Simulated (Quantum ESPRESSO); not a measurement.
## Effort and miss along a sweep of ecutwfc: Ti3Cu (Pm-3m, 4 atoms in the cell)

```
Ti3Cu
1.0
    3.96806     0.00000     0.00000
    0.00000     3.96806     0.00000
    0.00000     0.00000     3.96806
Ti Cu
3 1
Direct
  0.50000   0.50000   0.00000
  0.00000   0.50000   0.50000
  0.50000   0.00000   0.50000
  0.00000   0.00000   0.00000
```

Level of theory: PBEsol, SSSP 1.1.2 efficiency (PBE) pseudopotentials (plane waves; Quantum ESPRESSO).

Base settings: ecutwfc = 50 Ry; ecutrho = 400 Ry; occupations = smearing; smearing = gauss; degauss = 0.0073499 Ry; input_dft = pbesol; potentials = {Ti: ti_pbe_v1.4.uspp.F.UPF, Cu: Cu_pbe_v1.2.uspp.F.UPF}; K_POINTS = automatic 11 11 11 0 0 0; conv_thr = 1e-10 Ry; mixing_beta = 0.7.

Misses are taken against the tightest run, 57 Ry (ecutrho: 400 Ry → 456 Ry), which need not be fully converged itself. The energy is the free energy per atom.

The count of work is k-points × plane waves × bands × iterations; it is no time, and leaves out set-up, grids and terms that scale otherwise. Core times come from one kind of shared machine and are given to one figure; runs under 30 s give none.

The starting cell comes from a database of computed structures (which also holds hypothetical and non-ambient phases and stackings), without a prior relaxation at this level. Spin polarisation is off. In the base run, with a pressure of about -5 GPa the cell is away from its equilibrium volume at this level.

The runs (ecutwfc): 20 Ry (ecutrho: 400 Ry → 160 Ry) | 25 Ry (ecutrho: 400 Ry → 200 Ry) | 30 Ry (ecutrho: 400 Ry → 240 Ry) | 35 Ry (ecutrho: 400 Ry → 280 Ry) | 40 Ry (ecutrho: 400 Ry → 320 Ry) | 45 Ry (ecutrho: 400 Ry → 360 Ry) | 50 Ry | 57 Ry (ecutrho: 400 Ry → 456 Ry).

### Question
Which is the coarsest setting among those run that, with all tighter ones, holds the energy within 20 meV/atom of the reference, and what does it save?

### Answer
40 Ry (ecutrho: 400 Ry → 320 Ry), off by 9.7 meV/atom; its saving against the reference is no more than about a factor of 2 in the count of work.

### Question
For at most 0.5 times the reference's count of work, which run misses the energy least?

### Answer
35 Ry (ecutrho: 400 Ry → 280 Ry), with a miss of 27 meV/atom at a count of 0.43.

### Question
What does the step from 20 Ry (ecutrho: 400 Ry → 160 Ry) to 45 Ry (ecutrho: 400 Ry → 360 Ry) buy?

### Answer
It takes the miss in the energy from 12000 to 7.9 meV/atom, for 3.7 times the count of work and roughly 4 times the time.

| ecutwfc | energy less reference (meV/atom) | pressure less reference (GPa) | count of work / reference | core time / reference (rough) |
|---|---|---|---|---|
| 20 Ry (ecutrho: 400 Ry → 160 Ry) | 12256.46 | -608.37 | 0.19 | 0.2 |
| 25 Ry (ecutrho: 400 Ry → 200 Ry) | 1949.65 | -125.51 | 0.18 | 0.2 |
| 30 Ry (ecutrho: 400 Ry → 240 Ry) | 257.68 | -22.48 | 0.28 | 0.3 |
| 35 Ry (ecutrho: 400 Ry → 280 Ry) | 27.40 | -2.66 | 0.43 | 0.4 |
| 40 Ry (ecutrho: 400 Ry → 320 Ry) | 9.69 | 0.00 | 0.56 | 0.5 |
| 45 Ry (ecutrho: 400 Ry → 360 Ry) | 7.88 | -0.14 | 0.69 | 0.7 |
| 50 Ry | 3.58 | -0.23 | 0.80 | 0.7 |
| 57 Ry (ecutrho: 400 Ry → 456 Ry) | 0.00 | 0.00 | 1.0 | 1 |

The last two settings still differ by 3.6 meV/atom, so the table cannot show that the reference is converged.
